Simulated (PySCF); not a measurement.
Gas-phase reaction: H2O ⇌ O + H2

Method: PySCF energies plus ideal-gas RRHO corrections (1 bar). The comparison is the NASA 1993 polynomial table, which mixes measured and estimated data. † marks an energy on the PBE0/def2-TZVP geometry and frequencies; other levels use their own. 6-31G* has spherical d functions here. Open shells (unrestricted): O (multiplicity 3, electronic degeneracy 9); the rest are closed-shell singlets. Spin-orbit splitting is ignored; it lowers the true energy and changes the entropy of O. B3LYP is the form with VWN-RPA correlation. The harmonic model lacks anharmonicity and excited electronic states, which grow with temperature; levels with a mode under 35 cm⁻¹ are left out.

```
level               ΔH°(298 K), kJ  minus table  ΔG°(1200 K), kJ
------------------  --------------  -----------  ---------------
table                        491.0            -            356.0
B3LYP/6-31G*                 428.1        -62.9            293.1
BLYP/def2-TZVP†              475.5        -15.5            340.2
HF/def2-TZVP†                265.8       -225.2            130.6
PBE0/def2-QZVP†              486.8         -4.2            351.6
PBE0/def2-SVP†               467.7        -23.3            332.4
PBE0/def2-TZVP               475.1        -15.9            339.8
r2SCAN/def2-TZVP†            473.8        -17.2            338.5
ωB97M-V/def2-TZVP†           478.2        -12.8            342.9
ωB97X-V/def2-TZVP†           474.4        -16.6            339.1
```
